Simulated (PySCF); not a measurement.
Gas-phase reaction: 2 ethylsilane = SiH4 + CH3SiH + C3H8

Computed with PySCF (xtb for GFN2) and rigid-rotor harmonic-oscillator thermochemistry at 1 bar. † marks an energy on the PBE0/def2-TZVP geometry and frequencies; other levels use their own. MP2 freezes the core. 6-31G* has spherical d functions here. All species are closed-shell singlets. B3LYP is the form with VWN-RPA correlation. CH3SiH: computed as isolated molecules; such fragments, hydroxides, amides, oligomers or adducts are transient or little studied in the gas. MP2 isn't extrapolated to the basis-set limit; its ΔH°(298 K) is 210.5 kJ in def2-SVP and 219.4 kJ in def2-TZVPP. The harmonic model lacks anharmonicity and excited electronic states, which grow with temperature; levels with a mode under 35 cm⁻¹ are left out. Internal rotation in ethylsilane, CH3SiH, C3H8 is treated as a harmonic vibration of one conformer, which makes the entropy rough.

```
level              ΔE electronic, kJ  ΔH°(298 K), kJ  ΔS°(298 K), J/K  ΔG°(1000 K), kJ
-----------------  -----------------  --------------  ---------------  ---------------
B3LYP/6-31G*                     189             184              136               52
B3LYP/def2-TZVP†                 192             188              138               54
BLYP/def2-TZVP†                  178             173              138               40
GFN2-xTB                         173             171              134               43
M06-2X/def2-TZVP†                208             203              138               69
MP2/def2-SVP†                    215             211              138               77
PBE0/def2-SVP†                   216             211              138               78
PBE0/def2-TZVP                   215             211              138               77
r2SCAN/def2-TZVP†                225             221              138               87
LDA/def2-TZVP†                   238             233              138               99
```
ΔH° is lowest at GFN2-xTB and highest at LDA/def2-TZVP†. No reference value is set beside these.
